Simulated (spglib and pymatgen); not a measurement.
A powder of FeNiP is hexagonal.

Simulated powder pattern, Cu Kα, λ = 1.54184 Å (kinematic, ideal powder, no thermal factors, no anomalous dispersion; the 18 strongest lines at most, above 1 %, up to 2θ = 90°):

```csv
2θ (°),I/Imax (%)
17.76,3.0
26.07,2.0
31.02,5.0
31.72,3.6
40.95,100
44.96,54
48.21,40
53.63,22
55.18,20
55.62,15
67.64,5.5
70.96,2.5
73.82,8.9
74.97,19
76.27,2.6
80.56,12
82.20,4.3
84.58,2.7
```

**Question.** Index the lines and give the lattice centring and cell parameters.

**Answer.** Centring P, a = 5.7664 Å, b = 5.7664 Å, c = 3.4181 Å, α = 90.00°, β = 90.00°, γ = 120.00°. Lines: 17.76° (1 0 -1 0), 26.07° (0001), 31.02° (1 1 -2 0), 31.72° (1 0 -1 1), 40.95° (1 1 -2 1), 44.96° (2 0 -2 1), 48.21° (2 1 -3 0), 53.63° (0002), 55.18° (3 0 -3 0), 55.62° (2 1 -3 1), 67.64° (3 1 -4 0), 70.96° (2 2 -4 1), 73.82° (3 1 -4 1), 74.97° (2 1 -3 2), 76.27° (4 0 -4 0), 80.56° (3 0 -3 2), 82.20° (4 0 -4 1), 84.58° (3 2 -5 0). The structure behind the pattern has space group P-62m (No. 189); the lines alone need not fix it.

Coordinates from mp-1080653 of the Materials Project (computed, not measured). Worked out with spglib and pymatgen to 0.01 Å.
